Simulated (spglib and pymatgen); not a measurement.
```cif
data_Ag4Hg2S8Sn2
_chemical_formula_sum 'Ag4 Sn2 Hg2 S8'
_space_group_name_H-M_alt 'Pmn21'
_space_group_IT_number 31
_space_group_name_Hall 'P 2ac -2'
_cell_length_a 8.22704
_cell_length_b 7.25487
_cell_length_c 6.88366
_cell_angle_alpha 90.000
_cell_angle_beta 90.000
_cell_angle_gamma 90.000
loop_
_atom_site_label
_atom_site_type_symbol
_atom_site_symmetry_multiplicity
_atom_site_Wyckoff_symbol
_atom_site_fract_x
_atom_site_fract_y
_atom_site_fract_z
_atom_site_occupancy
Ag1 Ag 4 b 0.25311 0.17299 0.01513 1
Sn1 Sn 2 a 0.50000 0.33134 0.49836 1
Hg1 Hg 2 a 0.00000 0.35031 0.51205 1
S1 S 2 a 0.00000 0.34884 0.88643 1
S2 S 4 b 0.25818 0.16501 0.38542 1
S3 S 2 a 0.00000 0.67454 0.35457 1
```

Which lines does a powder of this crystal give with Cu Kα1 radiation (λ = 1.54056 Å)?

Simulated powder pattern, Cu Kα1, λ = 1.54056 Å (kinematic, ideal powder, no thermal factors, no anomalous dispersion; the 30 strongest lines at most, above 1 %, up to 2θ = 90°):

| 2θ (°) | d (Å) | I/Imax (%) | hkl |
|---|---|---|---|
| 16.78 | 5.279 | 5.9 | (101) |
| 24.52 | 3.627 | 23 | (020) |
| 24.86 | 3.578 | 54 | (210) |
| 25.86 | 3.442 | 59 | (002) |
| 27.78 | 3.209 | 54 | (021) |
| 28.08 | 3.175 | 100 | (211) |
| 35.94 | 2.497 | 10 | (022) |
| 36.18 | 2.481 | 26 | (212) |
| 43.37 | 2.085 | 42 | (230) |
| 43.99 | 2.057 | 22 | (400)+(312) |
| 46.81 | 1.939 | 25 | (023) |
| 47.00 | 1.932 | 46 | (213) |
| 51.00 | 1.789 | 5.7 | (420) |
| 51.19 | 1.783 | 34 | (232) |
| 51.73 | 1.766 | 17 | (402) |
| 52.10 | 1.754 | 10 | (041)+(223) |
| 52.82 | 1.732 | 19 | (421) |
| 65.55 | 1.423 | 7.9 | (043)+(333) |
| 66.18 | 1.411 | 17 | (423) |
| 70.05 | 1.342 | 7.5 | (251) |
| 70.51 | 1.335 | 6.4 | (441)+(531) |
| 70.96 | 1.327 | 7.6 | (234) |
| 71.26 | 1.322 | 7.0 | (611) |
| 73.67 | 1.285 | 10 | (215) |
| 80.45 | 1.193 | 6.7 | (630) |
| 81.90 | 1.175 | 9.3 | (253)+(631) |
| 82.34 | 1.170 | 7.7 | (443)+(533) |
| 83.06 | 1.162 | 8.6 | (613) |
| 86.23 | 1.127 | 7.6 | (632) |
| 89.82 | 1.091 | 7.0 | (425) |

Coordinates from mp-1214926 of the Materials Project (computed, not measured). Analysis: spglib and pymatgen, 0.01 Å.
